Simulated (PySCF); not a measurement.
Gas-phase reaction: GeHCl + 2 NH = GeH3Cl + N2

Energies from PySCF, thermal terms from the rigid-rotor harmonic-oscillator model, ideal gas at 1 bar. † marks an energy on the PBE0/def2-TZVP geometry and frequencies; other levels use their own. 6-31G* has spherical d functions here. Open shells (unrestricted): NH (multiplicity 3); the rest are closed-shell singlets. Ge: all electrons, no relativistic terms. GeHCl: computed as isolated molecules; such fragments, hydroxides, amides, oligomers or adducts are transient or little studied in the gas.

r2SCAN/def2-TZVP† gives ΔH°(298 K) = -794 kJ.

**Question.** What do ωB97M-V/def2-TZVP†, HF/6-31G*, HF/def2-TZVP† give?

**Answer.** ωB97M-V/def2-TZVP†: -823 kJ; HF/6-31G*: -524 kJ; HF/def2-TZVP†: -535 kJ. For scale, ΔH°(298 K) is -794 kJ at this level, -823 kJ at ωB97M-V/def2-TZVP†, and runs from -940 to -524 kJ over the 20 levels computed.
